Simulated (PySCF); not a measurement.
CCl2F2, SMILES FC(F)(Cl)Cl (connectivity only; charge and spin as stated), charge +1, multiplicity 2. The structure is a stationary point at PBE-D3(BJ)/def2-SVP. The spin state was assumed, not searched.

Calculation: PySCF with PBE-D3(BJ)/def2-SVP.

Harmonic wavenumbers (cm⁻¹): 234, 263, 334, 395, 424, 640, 659, 1179, 1373. Rotational constants (GHz): 3.454, 3.005, 2.239; symmetry number 2.

**Question.** Work out the zero-point energy and the ideal-gas rigid-rotor harmonic-oscillator thermochemistry at 298.15 K and 1 atm.

**Answer.** ZPE = ½ Σ hcν = ½ × 5501 cm⁻¹ = 7.86 kcal/mol. H − E(el) = 11.65 kcal/mol. Entropy in cal/(mol K): translation 40.28, rotation 25.65, vibration 7.40, spin 1.38, total 74.71. G − E(el) = -10.63 kcal/mol. Cp = 18.18 cal/(mol K).
